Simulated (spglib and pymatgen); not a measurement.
Input:

```xyz
28
Lattice="6.9647 0.0000 0.0000 0.0000 5.7378 0.0000 0.0000 0.0000 8.0215" Properties=species:S:1:pos:R:3 pbc="T T T"
Al     3.4824     0.0000     4.0107
Al     0.0000     0.0000     0.0000
Al     0.0000     2.8689     0.0000
Al     3.4824     2.8689     4.0107
B      5.0721     4.3034     6.0778
B      1.8927     1.4345     1.9437
B      5.3750     1.4345     2.0671
B      1.5897     4.3034     5.9544
Pb     0.4458     1.4345     5.1022
Pb     6.5189     4.3034     2.9193
Pb     3.0366     4.3034     1.0915
Pb     3.9282     1.4345     6.9300
O      1.1979     5.4881     6.5414
O      5.7669     0.2497     1.4801
O      2.2845     0.2497     2.5306
O      4.6802     5.4881     5.4909
O      4.6802     3.1186     5.4909
O      2.2845     2.6192     2.5306
O      5.7669     2.6192     1.4801
O      1.1979     3.1186     6.5414
O      0.6974     4.3034     0.8874
O      6.2674     1.4345     7.1341
O      2.7850     1.4345     4.8982
O      4.1797     4.3034     3.1233
O      2.3328     4.3034     4.7978
O      4.6319     1.4345     3.2237
O      1.1495     1.4345     0.7871
O      5.8152     4.3034     7.2344
```

Determine the space group and list the independent atoms.

Orthorhombic, point group mmm, Pearson symbol oP28; the primitive cell holds 28 atoms. Sites, in one of the equivalent choices of origin:

Space group Pnma (No. 62); a = 6.9647 Å, b = 5.7378 Å, c = 8.0215 Å, α = β = γ = 90.00°

| atom | site | symmetry | x | y | z |
|---|---|---|---|---|---|
| Al | 4a | -1 | 0.0000 | 0.0000 | 0.0000 |
| B | 4c | .m. | 0.2718 | 0.2500 | 0.2423 |
| Pb | 4c | .m. | 0.0640 | 0.2500 | 0.6361 |
| O | 8d | 1 | 0.3280 | 0.0435 | 0.3155 |
| O | 4c | .m. | 0.1001 | 0.7500 | 0.1106 |
| O | 4c | .m. | 0.1650 | 0.2500 | 0.0981 |

The structure is the DFT-relaxed one (GGA, GGA+U or r2SCAN) of Materials Project entry mp-559276. (spglib and pymatgen; tolerance 0.01 Å.)
